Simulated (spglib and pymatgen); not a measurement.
# Ce(AlPd)$_{2}$: a form to analyse

A powder of Ce(AlPd)₂ is tetragonal.

Simulated powder pattern, Cu Kα1, λ = 1.54056 Å (kinematic, ideal powder, no thermal factors, no anomalous dispersion; the 18 strongest lines at most, above 1 %, up to 2θ = 90°):

| 2θ (°) | I/Imax (%) |
|---|---|
| 25.72 | 15 |
| 26.87 | 15 |
| 29.29 | 17 |
| 30.55 | 32 |
| 33.17 | 65 |
| 34.09 | 100 |
| 41.90 | 58 |
| 45.89 | 9.4 |
| 48.63 | 28 |
| 49.82 | 9.5 |
| 54.46 | 31 |
| 60.75 | 19 |
| 61.58 | 13 |
| 66.09 | 21 |
| 70.99 | 6.9 |
| 71.53 | 22 |
| 85.99 | 8.5 |
| 87.71 | 13 |

Problem. Assign Miller indices and find the cell.

Solution. Centring P, a = b = 4.309 Å, c = 10.383 Å, α = β = γ = 90.00°. Lines: 25.72° (003), 26.87° (102), 29.29° (110), 30.55° (111), 33.17° (103), 34.09° (112), 41.90° (200), 45.89° (114), 48.63° (105), 49.82° (203), 54.46° (213), 60.75° (220), 61.58° (116), 66.09° (215), 70.99° (303), 71.53° (312), 85.99° (323), 87.71° (208). The structure behind the pattern has space group P4/nmm, origin choice 1 (No. 129); the lines alone need not fix it.

The structure is the DFT-relaxed one (GGA, GGA+U or r2SCAN) of Materials Project entry mp-1078340. Analysis: spglib and pymatgen, 0.01 Å.
